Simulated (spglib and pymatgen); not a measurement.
**Ca2CdPd2 structure problem**

Space group Immm (No. 71); a = 4.4757 Å, b = 5.9046 Å, c = 8.6150 Å, α = 90.00°, β = 90.00°, γ = 90.00°

```csv
atom,site,symmetry,x,y,z
Ca,4j,mm2,0.0000,0.5000,0.2015
Cd,2a,mmm,0.0000,0.0000,0.0000
Pd,4h,m2m,0.0000,0.2297,0.5000
```

### Question
Which lines does a powder of this crystal give with Cu Kα radiation (λ = 1.54184 Å)?

### Answer
Simulated powder pattern, Cu Kα, λ = 1.54184 Å (kinematic, ideal powder, no thermal factors, no anomalous dispersion; the 30 strongest lines at most, above 1 %, up to 2θ = 90°):

```
2θ (°)  d (Å)  I/Imax (%)    hkl
------  -----  ----------  -----
18.21   4.870         9.4  (011)
20.62   4.307          68  (002)
22.38   3.972          10  (101)
32.59   2.747          55  (112)
34.74   2.582          12  (013)
36.91   2.435          12  (022)
37.20   2.417          13  (103)
37.98   2.369         100  (121)
40.30   2.238          30  (200)
41.95   2.154          20  (004)
45.69   1.986          17  (202)
47.38   1.919         6.2  (031)
48.69   1.870          26  (123)
49.43   1.844         4.8  (114)
54.24   1.691         6.3  (213)
55.79   1.648         6.6  (222)
56.70   1.623         8.1  (033)
59.58   1.552          13  (204)
62.97   1.476         6.3  (040)
63.91   1.457         4.9  (231)
64.95   1.436         4.8  (006)
66.18   1.412          24  (125)
68.42   1.371         5.7  (312)
71.72   1.316          14  (321)
71.84   1.314         7.6  (233)
77.46   1.232         6.8  (240)
78.56   1.218         4.9  (044)
79.28   1.208         5.4  (206)
79.31   1.208         6.1  (323)
88.61   1.104         6.4  (152)
```

The structure is the DFT-relaxed one (GGA, GGA+U or r2SCAN) of Materials Project entry mp-1068286. (spglib and pymatgen; tolerance 0.01 Å.)
